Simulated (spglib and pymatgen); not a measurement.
Space group P2₁3 (No. 198); a = b = c = 8.3967 Å, α = β = γ = 90.00°

```csv
atom,site,symmetry,x,y,z
Sr,4a,.3.,0.2453,0.2453,0.2453
Sr,4a,.3.,0.7310,0.7310,0.7310
Zr,4a,.3.,0.0035,0.0035,0.0035
Zr,4a,.3.,0.4937,0.4937,0.4937
O,12b,1,0.0107,0.2562,0.0125
O,12b,1,0.0094,0.0208,0.7559
```

Primitive lattice vectors (Å):
```
8.3967  0.0000  0.0000
0.0000  8.3967  0.0000
0.0000  0.0000  8.3967
```

Problem. Give the reciprocal lattice vectors (with 2π) and the volume of the Brillouin zone.

Solution. rows in 1/Å:
```
0.7483  0.0000  0.0000
0.0000  0.7483  0.0000
0.0000  0.0000  0.7483
```

Zone volume 0.4190 Å⁻³.

Problem. How many irreducible k-points remain of a Γ-centred 4×4×4 mesh, with time reversal?

Solution. 11 of 64.

Structure: Materials Project mp-557203, relaxed with DFT. Worked out with spglib and pymatgen to 0.01 Å.
